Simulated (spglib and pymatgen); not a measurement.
```cif
data_Cr6Ge6Tb
_chemical_formula_sum 'Tb1 Cr6 Ge6'
_space_group_name_H-M_alt 'P6/mmm'
_space_group_IT_number 191
_space_group_name_Hall '-P 6 2'
_cell_length_a 5.11658
_cell_length_b 5.11658
_cell_length_c 8.32723
_cell_angle_alpha 90.000
_cell_angle_beta 90.000
_cell_angle_gamma 120.000
loop_
_atom_site_label
_atom_site_type_symbol
_atom_site_symmetry_multiplicity
_atom_site_Wyckoff_symbol
_atom_site_fract_x
_atom_site_fract_y
_atom_site_fract_z
_atom_site_occupancy
Tb1 Tb 1 a 0.00000 0.00000 0.00000 1
Cr1 Cr 6 i 0.50000 0.50000 0.25050 1
Ge1 Ge 2 c 0.33333 0.66667 0.00000 1
Ge2 Ge 2 d 0.33333 0.66667 0.50000 1
Ge3 Ge 2 e 0.00000 0.00000 0.34613 1
```

Do the factor-group analysis of the Γ-point phonons.

Point group 6/mmm, 13 atoms in the primitive cell, 39 modes. Γ = 2A1g + 3B1g + B2g + 3E1g + 3E2g + 5A2u + B1u + B2u + 6E1u + E2u. Acoustic: A2u + E1u. IR active: 4A2u + 5E1u. Raman active: 2A1g + 3E1g + 3E2g. Silent: 3B1g + B2g + B1u + B2u + E2u. (Labels as in phonopy's character tables, standard setting.)

State what symmetry allows for the dielectric, piezoelectric and elastic tensors.


- Point group: 6/mmm
- Centre of inversion: yes
- Chiral (Sohncke) group: no
- Spontaneous polarisation: forbidden
- Dielectric tensor: 2 independent; non-zero ε11, ε22, ε33
- Piezoelectric tensor: all zero
- Elastic tensor: 5 independent; non-zero C11, C12, C13, C22, C23, C33, C44, C55, C66

(Cartesian frame: a along x, b in the xy plane; Voigt indices.)

The structure is the DFT-relaxed one (GGA, GGA+U or r2SCAN) of Materials Project entry mp-1105082. By spglib and pymatgen, symprec 0.01 Å.
